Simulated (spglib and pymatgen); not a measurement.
Space group I-42m (No. 121); a = 8.617 Å, b = 8.617 Å, c = 6.982 Å, α = 90.00°, β = 90.00°, γ = 90.00°

```
atom  site  symmetry       x       y       z
----  ----  --------  ------  ------  ------
Mn      2b      -42m  0.0000  0.0000  0.5000
Tl      4c      222.  0.0000  0.5000  0.0000
Ge      2a      -42m  0.0000  0.0000  0.0000
Te      8i       ..m  0.3300  0.3300  0.2632
```

Problem. How many optical modes are there at Γ, of which symmetry, and which show in IR and Raman spectra?

Solution. Point group -42m, 8 atoms in the primitive cell, 24 modes. Γ = 2A1 + 2A2 + B1 + 5B2 + 7E. Acoustic: B2 + E. IR active: 4B2 + 6E. Raman active: 2A1 + B1 + 4B2 + 6E. Silent: 2A2. (Labels as in phonopy's character tables, standard setting.)

Structure: Materials Project mp-638590, relaxed with DFT. Analysis: spglib and pymatgen, 0.01 Å.
